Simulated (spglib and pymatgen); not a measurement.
Space group P2/m (No. 10); a = 6.2027 Å, b = 3.0238 Å, c = 6.3517 Å, α = γ = 90.00°, β = 117.51°

```json
[
 {"atom": "Ag", "site": "1d", "symmetry": "2/m", "x": "0.5000", "y": "0.0000", "z": "0.0000"},
 {"atom": "Ag", "site": "1g", "symmetry": "2/m", "x": "0.5000", "y": "0.0000", "z": "0.5000"},
 {"atom": "Pd", "site": "1f", "symmetry": "2/m", "x": "0.0000", "y": "0.5000", "z": "0.5000"},
 {"atom": "Pd", "site": "1a", "symmetry": "2/m", "x": "0.0000", "y": "0.0000", "z": "0.0000"},
 {"atom": "O", "site": "2n", "symmetry": "m", "x": "0.0965", "y": "0.5000", "z": "0.2362"},
 {"atom": "O", "site": "2m", "symmetry": "m", "x": "0.2387", "y": "0.0000", "z": "0.6414"}
]
```

Q: List all atoms of the conventional cell.

A: 8 atoms, in fractional coordinates:

```
atom       x       y       z
----  ------  ------  ------
Ag    0.5000  0.0000  0.0000
Ag    0.5000  0.0000  0.5000
Pd    0.0000  0.5000  0.5000
Pd    0.0000  0.0000  0.0000
O     0.0965  0.5000  0.2362
O     0.9035  0.5000  0.7638
O     0.2387  0.0000  0.6414
O     0.7613  0.0000  0.3586
```

Structure: Materials Project mp-997038, relaxed with DFT. Worked out with spglib and pymatgen to 0.01 Å.
